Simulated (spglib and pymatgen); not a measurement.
PrB4: one structure

Here is the system:

```yaml
crystal:
  lattice:
    - [7.27331, 0.00000, 0.00000]
    - [0.00000, 7.27331, 0.00000]
    - [0.00000, 0.00000, 4.14631]
  atoms:
    - { symbol: Pr, position: [0.68297, 0.18297, 0.00000] }
    - { symbol: Pr, position: [0.31703, 0.81703, 0.00000] }
    - { symbol: Pr, position: [0.81703, 0.68297, 0.00000] }
    - { symbol: Pr, position: [0.18297, 0.31703, 0.00000] }
    - { symbol: B, position: [0.46125, 0.32676, 0.50000] }
    - { symbol: B, position: [0.53875, 0.67324, 0.50000] }
    - { symbol: B, position: [0.67324, 0.46125, 0.50000] }
    - { symbol: B, position: [0.32676, 0.53875, 0.50000] }
    - { symbol: B, position: [0.96125, 0.17324, 0.50000] }
    - { symbol: B, position: [0.03875, 0.82676, 0.50000] }
    - { symbol: B, position: [0.17324, 0.03875, 0.50000] }
    - { symbol: B, position: [0.82676, 0.96125, 0.50000] }
    - { symbol: B, position: [0.00000, 0.00000, 0.20557] }
    - { symbol: B, position: [0.00000, 0.00000, 0.79443] }
    - { symbol: B, position: [0.50000, 0.50000, 0.79443] }
    - { symbol: B, position: [0.50000, 0.50000, 0.20557] }
    - { symbol: B, position: [0.08847, 0.58847, 0.50000] }
    - { symbol: B, position: [0.91153, 0.41153, 0.50000] }
    - { symbol: B, position: [0.41153, 0.08847, 0.50000] }
    - { symbol: B, position: [0.58847, 0.91153, 0.50000] }
```

**Question.** Determine the space group and list the independent atoms.

**Answer.** Tetragonal, point group 4/mmm, Pearson symbol tP20; the primitive cell holds 20 atoms. Sites, in one of the equivalent choices of origin:

Space group P4/mbm (No. 127); a = 7.2733 Å, b = 7.2733 Å, c = 4.1463 Å, α = 90.00°, β = 90.00°, γ = 90.00°

```
atom  site  symmetry       x       y       z
----  ----  --------  ------  ------  ------
Pr      4g      m.2m  0.1830  0.3170  0.0000
B       8j       m..  0.1732  0.0388  0.5000
B       4e       4..  0.0000  0.0000  0.2056
B       4h      m.2m  0.4115  0.0885  0.5000
```

Structure: Materials Project mp-12569, relaxed with DFT. Worked out with spglib and pymatgen to 0.01 Å.
